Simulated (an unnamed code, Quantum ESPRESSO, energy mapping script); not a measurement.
## VBr2O: J from the energies of magnetic orders

Aim: the exchange couplings of VBr2O from the energies of a few collinear orders, and the ordering temperature that they give.

Program: Quantum ESPRESSO 7.5. Level of theory: PBE with U = 3.52 eV on V d, ortho-atomic projectors; plane waves, U on orthogonalised atomic orbitals unless named otherwise, collinear spin, no spin–orbit coupling. Results are calculated unless marked as measured.

Report form: the programs' logs are mostly left out.

**1. Starting point**

It takes space group P-1 (No. 2, triclinic). The conventional cell has a = 3.604 Å, b = 3.667 Å, c = 7.033 Å, α = 75.12°, β = 75.70°, γ = 89.98°. Nearest to V lie 2 O at 1.80 Å and 4 Br at 2.55 Å. Nearest to Br lie 2 V at 2.55 Å. Nearest to O lie 2 V at 1.80 Å. Farther neighbours and most contacts between anions are not listed.

As a file:

```cif
data_structure
_symmetry_space_group_name_H-M 'P-1'
_symmetry_Int_Tables_number 2
_cell_length_a 3.6039
_cell_length_b 3.6672
_cell_length_c 7.0327
_cell_angle_alpha 75.121
_cell_angle_beta 75.697
_cell_angle_gamma 89.985
_cell_volume 86.85
loop_
_atom_site_label
_atom_site_type_symbol
_atom_site_symmetry_multiplicity
_atom_site_Wyckoff_symbol
_atom_site_fract_x
_atom_site_fract_y
_atom_site_fract_z
_atom_site_occupancy
V1 V 1 a 0.00000 0.00000 0.00000 1
Br1 Br 2 i 0.86998 0.36732 0.26933 1
O1 O 1 d 0.50000 0.00000 0.00000 1
```

The cell comes from a database of computed structures, and need not be the one that the compound takes in experiment.

The U corrects the self-interaction that lets semilocal functionals spread d and f electrons too far. Its value here is typed, not computed. These runs use Quantum ESPRESSO.

**2. Order 1: parallel, cell A of 8 atoms**

The parallel order is the zero of energy for this cell and mesh.

The potential files are PseudoDojo's for PBE; pw.x takes the functional from them.

File pw.in:

```
&control
  calculation = 'scf'
  prefix = 'pw'
  outdir = './tmp/'
  pseudo_dir = './pseudo/'
  verbosity = 'low'
/
&system
  ibrav = 0
  nat = 8
  ntyp = 3
  ecutwfc = 75.9998
  ecutrho = 303.999
  nbnd = 48
  occupations = 'smearing'
  smearing = 'fd'
  degauss = 0.00367493
  nspin = 2
  starting_magnetization(1) = 0.1538
/
&electrons
  conv_thr = 2.0e-08
  electron_maxstep = 120
  mixing_beta = 0.3
  mixing_mode = 'plain'
/
ATOMIC_SPECIES
  V 50.9415 V.upf
  Br 79.9040 Br.upf
  O 15.9990 O.upf
CELL_PARAMETERS angstrom
  -3.60296176 3.66722019 0.00000000
  3.60490368 3.66722019 0.00000000
  -1.73639396 1.86188095 -6.57120626
ATOMIC_POSITIONS crystal
  V 0.00000000 0.00000000 0.00000000
  V 0.50000000 0.50000000 0.00000000
  Br 0.88333268 0.75331010 0.73067338
  Br 0.38333269 0.25331011 0.73067338
  Br 0.61666732 0.74668990 0.26932662
  Br 0.11666731 0.24668989 0.26932662
  O 0.75000000 0.25000000 0.00000000
  O 0.25000000 0.75000000 0.00000000
K_POINTS automatic
  5 4 3 0 0 0
HUBBARD {ortho-atomic}
U V-3d 3.52
```

Command:

```console
> OMP_NUM_THREADS=1 mpirun -n 4 pw.x -nk 4 -in pw.in > pw.out
```

The job ended after 5.2 min (4 MPI ranks of Arm Neoverse V1, shared host; peak memory 1.5 GiB).

Spin moment in the sphere by atom:

```
atom  spin moment in the sphere (μB)
  V1                           0.925
  V2                           0.925
 Br3                          -0.064
 Br4                          -0.064
 Br5                          -0.064
 Br6                          -0.064
  O7                          -0.163
  O8                          -0.163
```

The run ends ferromagnetic.

**3. Order 2: compensated +−, cell A of 8 atoms**

This order reverses 2 of the 2 neighbours at 3.60 Å and 2 of the 2 neighbours at 3.67 Å, counted for an average magnetic atom.

pw.in: that of step 2 with these lines changed.

```diff
@@ -10,6 +10,6 @@
   nat = 8
-  ntyp = 3
+  ntyp = 4
   ecutwfc = 75.9998
   ecutrho = 303.999
-  nbnd = 48
+  nbnd = 46
   occupations = 'smearing'
@@ -19,2 +19,3 @@
   starting_magnetization(1) = 0.1538
+  starting_magnetization(2) = -0.1538
 /
@@ -27,3 +28,4 @@
 ATOMIC_SPECIES
-  V 50.9415 V.upf
+  V1 50.9415 V.upf
+  V2 50.9415 V.upf
   Br 79.9040 Br.upf
@@ -35,4 +37,4 @@
 ATOMIC_POSITIONS crystal
-  V 0.00000000 0.00000000 0.00000000
-  V 0.50000000 0.50000000 0.00000000
+  V1 0.00000000 0.00000000 0.00000000
+  V2 0.50000000 0.50000000 0.00000000
   Br 0.88333268 0.75331010 0.73067338
@@ -46,2 +48,3 @@
 HUBBARD {ortho-atomic}
-U V-3d 3.52
+U V1-3d 3.52
+U V2-3d 3.52
```

Run time: 4.2 min. Hardware: 4 MPI ranks; peak memory 1.4 GiB.

Spin moment in the sphere by atom:

```
atom  spin moment in the sphere (μB)
  V1                           0.840
  V2                          -0.840
 Br3                           0.000
 Br4                           0.000
 Br5                           0.000
 Br6                           0.000
  O7                           0.000
  O8                           0.000
```

The run ends antiferromagnetic, 17.82 meV a magnetic atom above the parallel order of its cell, a difference that unlike orbital or electronic states can set, not exchange alone.

**4. Run 3 (parallel; cell B, 8 atoms)**

The parallel order again, as the reference for this cell.

This run holds the same structure in another cell (a 5.141 → 3.604 Å, b 5.142 → 7.047 Å, c 7.047 → 7.334 Å, α 89.1 → 105.3°, β 68.8 → 90.0°, γ 89.0 → 104.3°).

File pw.in:

```
&control
  calculation = 'scf'
  prefix = 'pw'
  outdir = './tmp/'
  pseudo_dir = './pseudo/'
  verbosity = 'low'
/
&system
  ibrav = 0
  nat = 8
  ntyp = 3
  ecutwfc = 75.9998
  ecutrho = 303.999
  nbnd = 48
  occupations = 'smearing'
  smearing = 'fd'
  degauss = 0.00367493
  nspin = 2
  starting_magnetization(1) = 0.1538
/
&electrons
  conv_thr = 2.0e-08
  electron_maxstep = 120
  mixing_beta = 0.3
  mixing_mode = 'plain'
/
ATOMIC_SPECIES
  V 50.9415 V.upf
  Br 79.9040 Br.upf
  O 15.9990 O.upf
CELL_PARAMETERS angstrom
  -3.60393272 0.00000000 0.00000000
  1.73639396 -1.86188095 6.57120626
  0.00194192 7.33444038 0.00000000
ATOMIC_POSITIONS crystal
  V 0.00000000 0.00000000 0.00000000
  V 0.00000000 0.00000000 0.50000000
  Br 0.13002258 0.26932662 0.31832140
  Br 0.13002258 0.26932662 0.81832140
  Br 0.86997742 0.73067338 0.68167860
  Br 0.86997742 0.73067338 0.18167860
  O 0.50000000 0.00000000 0.00000000
  O 0.50000000 0.00000000 0.50000000
K_POINTS automatic
  6 3 3 0 0 0
HUBBARD {ortho-atomic}
U V-3d 3.52
```

Wall time 5 min (4 MPI ranks); peak memory 1.4 GiB.

The run ends ferromagnetic. For each magnetic atom its energy differs from the parallel run of the first cell by -0.68 meV, an error that one common reference would have brought in.

**5. Run 4 (compensated +−; cell B, 8 atoms)**

This order reverses 0 of the 2 neighbours at 3.60 Å and 2 of the 2 neighbours at 3.67 Å, counted for an average magnetic atom.

pw.in: that of step 4 with these lines changed.

```diff
@@ -10,6 +10,6 @@
   nat = 8
-  ntyp = 3
+  ntyp = 4
   ecutwfc = 75.9998
   ecutrho = 303.999
-  nbnd = 48
+  nbnd = 46
   occupations = 'smearing'
@@ -19,2 +19,3 @@
   starting_magnetization(1) = 0.1538
+  starting_magnetization(2) = -0.1538
 /
@@ -27,3 +28,4 @@
 ATOMIC_SPECIES
-  V 50.9415 V.upf
+  V1 50.9415 V.upf
+  V2 50.9415 V.upf
   Br 79.9040 Br.upf
@@ -35,4 +37,4 @@
 ATOMIC_POSITIONS crystal
-  V 0.00000000 0.00000000 0.00000000
-  V 0.00000000 0.00000000 0.50000000
+  V1 0.00000000 0.00000000 0.00000000
+  V2 0.00000000 0.00000000 0.50000000
   Br 0.13002258 0.26932662 0.31832140
@@ -46,2 +48,3 @@
 HUBBARD {ortho-atomic}
-U V-3d 3.52
+U V1-3d 3.52
+U V2-3d 3.52
```

Run time: 4.3 min. Hardware: 4 MPI ranks; peak memory 1.4 GiB; 17 min of CPU time.

The run ends antiferromagnetic, 3.77 meV a magnetic atom above the parallel order of its cell, a difference that unlike orbital or electronic states can set, not exchange alone.

**6. Run 5 (parallel; cell C, 8 atoms)**

A new cell needs its own zero of energy.

The cell differs from that of the last finished run.

File pw.in:

```
&control
  calculation = 'scf'
  prefix = 'pw'
  outdir = './tmp/'
  pseudo_dir = './pseudo/'
  verbosity = 'low'
/
&system
  ibrav = 0
  nat = 8
  ntyp = 3
  ecutwfc = 75.9998
  ecutrho = 303.999
  nbnd = 48
  occupations = 'smearing'
  smearing = 'fd'
  degauss = 0.00367493
  nspin = 2
  starting_magnetization(1) = 0.1538
/
&electrons
  conv_thr = 2.0e-08
  electron_maxstep = 120
  mixing_beta = 0.3
  mixing_mode = 'plain'
/
ATOMIC_SPECIES
  V 50.9415 V.upf
  Br 79.9040 Br.upf
  O 15.9990 O.upf
CELL_PARAMETERS angstrom
  0.00097096 3.66722019 0.00000000
  1.86656780 -1.80533924 -6.57120626
  -7.20786545 0.00000000 0.00000000
ATOMIC_POSITIONS crystal
  V 0.00000000 0.00000000 0.50000000
  V 0.00000000 0.00000000 0.00000000
  Br 0.36731617 0.73067338 0.93034798
  Br 0.36731617 0.73067338 0.43034798
  Br 0.63268383 0.26932662 0.06965202
  Br 0.63268383 0.26932662 0.56965202
  O 0.00000000 0.00000000 0.25000000
  O 0.00000000 0.00000000 0.75000000
K_POINTS automatic
  6 3 3 0 0 0
HUBBARD {ortho-atomic}
U V-3d 3.52
```

Run time: 4.7 min. Hardware: 4 MPI ranks; peak memory 1.4 GiB.

The run ends ferromagnetic. For each magnetic atom its energy differs from the parallel run of the first cell by -0.69 meV, an error that one common reference would have brought in.

**7. Run 6 (compensated +−; cell C, 8 atoms)**

This order reverses 2 of the 2 neighbours at 3.60 Å and 0 of the 2 neighbours at 3.67 Å, counted for an average magnetic atom.

pw.in: that of step 6 with these lines changed.

```diff
@@ -10,6 +10,6 @@
   nat = 8
-  ntyp = 3
+  ntyp = 4
   ecutwfc = 75.9998
   ecutrho = 303.999
-  nbnd = 48
+  nbnd = 46
   occupations = 'smearing'
@@ -19,2 +19,3 @@
   starting_magnetization(1) = 0.1538
+  starting_magnetization(2) = -0.1538
 /
@@ -27,3 +28,4 @@
 ATOMIC_SPECIES
-  V 50.9415 V.upf
+  V1 50.9415 V.upf
+  V2 50.9415 V.upf
   Br 79.9040 Br.upf
@@ -35,4 +37,4 @@
 ATOMIC_POSITIONS crystal
-  V 0.00000000 0.00000000 0.50000000
-  V 0.00000000 0.00000000 0.00000000
+  V1 0.00000000 0.00000000 0.50000000
+  V2 0.00000000 0.00000000 0.00000000
   Br 0.36731617 0.73067338 0.93034798
@@ -46,2 +48,3 @@
 HUBBARD {ortho-atomic}
-U V-3d 3.52
+U V1-3d 3.52
+U V2-3d 3.52
```

Wall time 3.9 min (4 MPI ranks); peak memory 1.4 GiB.

The run ends antiferromagnetic, 15.96 meV a magnetic atom above the parallel order of its cell, a difference that unlike orbital or electronic states can set, not exchange alone.

**8. Run 7 (parallel; cell D, 8 atoms)**

This run holds the same structure in another cell (a 3.667 → 3.604 Å, b 7.066 → 3.667 Å, c 7.208 → 13.143 Å, α 105.3 → 89.8°, β 90.0 → 89.4°, γ 104.8 → 90.0°).

File pw.in:

```
&control
  calculation = 'scf'
  prefix = 'pw'
  outdir = './tmp/'
  pseudo_dir = './pseudo/'
  verbosity = 'low'
/
&system
  ibrav = 0
  nat = 8
  ntyp = 3
  ecutwfc = 75.9998
  ecutrho = 303.999
  nbnd = 48
  occupations = 'smearing'
  smearing = 'fd'
  degauss = 0.00367493
  nspin = 2
  starting_magnetization(1) = 0.1538
/
&electrons
  conv_thr = 2.0e-08
  electron_maxstep = 120
  mixing_beta = 0.3
  mixing_mode = 'plain'
/
ATOMIC_SPECIES
  V 50.9415 V.upf
  Br 79.9040 Br.upf
  O 15.9990 O.upf
CELL_PARAMETERS angstrom
  -3.60393272 0.00000000 0.00000000
  -0.00097096 -3.66722019 0.00000000
  -0.13017384 -0.05654172 13.14241251
ATOMIC_POSITIONS crystal
  V 0.50000000 0.50000000 0.50000000
  V 0.00000000 0.00000000 0.00000000
  Br 0.49535927 0.99802052 0.63466331
  Br 0.99535927 0.49802052 0.13466331
  Br 0.00464073 0.50197948 0.86533669
  Br 0.50464073 0.00197948 0.36533669
  O 0.00000000 0.50000000 0.50000000
  O 0.50000000 0.00000000 0.00000000
K_POINTS automatic
  6 6 2 0 0 0
HUBBARD {ortho-atomic}
U V-3d 3.52
```

Wall time 7.2 min (4 MPI ranks); peak memory 1.7 GiB.

The run ends ferromagnetic. For each magnetic atom its energy differs from the parallel run of the first cell by -0.89 meV, an error that one common reference would have brought in.

**9. Order 8: compensated +−, cell D of 8 atoms**

Reversing part of the moments probes the couplings between the two sets.

pw.in: that of step 8 with these lines changed.

```diff
@@ -10,6 +10,6 @@
   nat = 8
-  ntyp = 3
+  ntyp = 4
   ecutwfc = 75.9998
   ecutrho = 303.999
-  nbnd = 48
+  nbnd = 46
   occupations = 'smearing'
@@ -19,2 +19,3 @@
   starting_magnetization(1) = 0.1538
+  starting_magnetization(2) = -0.1538
 /
@@ -27,3 +28,4 @@
 ATOMIC_SPECIES
-  V 50.9415 V.upf
+  V1 50.9415 V.upf
+  V2 50.9415 V.upf
   Br 79.9040 Br.upf
@@ -35,4 +37,4 @@
 ATOMIC_POSITIONS crystal
-  V 0.50000000 0.50000000 0.50000000
-  V 0.00000000 0.00000000 0.00000000
+  V1 0.50000000 0.50000000 0.50000000
+  V2 0.00000000 0.00000000 0.00000000
   Br 0.49535927 0.99802052 0.63466331
@@ -46,2 +48,3 @@
 HUBBARD {ortho-atomic}
-U V-3d 3.52
+U V1-3d 3.52
+U V2-3d 3.52
```

The job ended after 4.9 min (4 MPI ranks; peak memory 1.7 GiB).

The run was stopped unfinished when the time set aside for it ran out, so what it printed is not taken as a result.

**10. The fit**

Each energy difference is a sum of couplings weighted by the pairs that the order reverses. A few near shells are fitted to the differences by least squares. Energies are those extrapolated to zero occupation width, not the free energies F.

Energies from the parallel order of the same cell:

```
                   order  atoms  energy (meV a magnetic atom)  moments (μB)  moments kept as typed  opposed neighbours at 3.60, 3.67 Å
      parallel in cell A      8                          0.00          0.93                    yes                                0, 0
compensated +− in cell A      8                         17.82          0.84                    yes                                2, 2
      parallel in cell B      8                          0.00          0.93                    yes                                0, 0
compensated +− in cell B      8                          3.77          0.91                    yes                                0, 2
      parallel in cell C      8                          0.00          0.93                    yes                                0, 0
compensated +− in cell C      8                         15.96          0.85                    yes                                2, 0
      parallel in cell D      8                          0.00          0.93                    yes                                0, 0
```

Couplings from the energies, with E = −Σ J e·e over ordered pairs:

```
pair  distance (Å)  neighbours  J (meV)
 V–V          3.60           2     3.83
 V–V          3.67           2    0.784
```

**11. What came out**

| Property | Result |
| --- | --- |
| couplings | not to be trusted |

The warning signs here (open shells started apart) can come from unlike orbital states, and these open shells were not started from one set of occupation matrices, so the fitted couplings are not taken as the crystal's.

9 further runs of the session are left out of this account and of its counts and ranges: runs hit by known faults of a program or its files, repeats, responses too ill-conditioned to give a U, cells squeezed past sense, harmless faults, or fits whose shells could not be counted again from the structure.

[Logs and program files are shortened in this print: banners, set-up blocks, solver, clock and traceback lines can be left out without a mark of their own.]

[Logs are printed without paths, hosts, clocks, repeated set-up lines and the standing remarks that a program may print on its own settings, such as how far it seeks lower states.]

[Hosts, paths, dates, database ids (printed as entryN), source tags and the programs' standing remarks are cut or masked in the printed files.]

[Where a cell is said to come from a database of computed structures, the database is the Materials Project.]
